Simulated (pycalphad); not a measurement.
Effect of Ti content in Fe-Ti

Source of the numbers: pycalphad with the COST 507 light-alloy database (1999); pressure 1 atm. These are 1990s assessments: newer ones move some temperatures and phases. Amounts are mole fractions of atoms. Kinetics are ignored, which matters at the lower temperatures.

```csv
alloy,liquidus (K),first solid,solidus (K),phases at 510 K
Fe-2.15Ti (at.%),1780,bcc,1736,"bcc 0.94, LAVES_C14 0.06"
Fe-4.3Ti (at.%),…,bcc,…,…
Fe-6.45Ti (at.%),1712,bcc,1631,"bcc 0.81, LAVES_C14 0.19"
Fe-8.6Ti (at.%),1676,bcc,1588,"bcc 0.74, LAVES_C14 0.26"
Fe-25.8Ti (at.%),1685,LAVES_C14,1564,"LAVES_C14 0.77, bcc 0.23"
```

Problem. Some entries are withheld; supply them.

Solution. 
- Fe-4.3Ti (at.%), liquidus (K): 1747
- Fe-4.3Ti (at.%), solidus (K): 1679
- Fe-4.3Ti (at.%), phases at 510 K: bcc 0.87, LAVES_C14 0.13

Database names, with the compositions (at.%) that they take in these runs: LAVES_C14: Fe 67-73 Ti 27-33.
